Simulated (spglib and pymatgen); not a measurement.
Space group P2₁/c (No. 14); a = 5.7601 Å, b = 12.9340 Å, c = 8.6620 Å, α = γ = 90.00°, β = 101.45°

```
atom  site  symmetry       x       y       z
----  ----  --------  ------  ------  ------
Cd      4e         1  0.3782  0.2551  0.3515
Cd      4e         1  0.8164  0.4230  0.1115
Se      4e         1  0.5832  0.0254  0.2325
Se      4e         1  0.9723  0.1685  0.0192
O       4e         1  0.0323  0.3500  0.3358
O       4e         1  0.2415  0.7373  0.0048
O       4e         1  0.1588  0.5190  0.1332
O       4e         1  0.5384  0.4045  0.2747
O       4e         1  0.4025  0.0783  0.3475
O       4e         1  0.2258  0.2380  0.0856
```

### Question
How many optical modes are there at Γ, of which symmetry, and which show in IR and Raman spectra?

### Answer
Point group 2/m, 40 atoms in the primitive cell, 120 modes. Γ = 30Ag + 30Bg + 30Au + 30Bu. Acoustic: Au + 2Bu. IR active: 29Au + 28Bu. Raman active: 30Ag + 30Bg. Silent: none. (Labels as in phonopy's character tables, standard setting.)

Coordinates from mp-559203 of the Materials Project (computed, not measured). By spglib and pymatgen, symprec 0.01 Å.
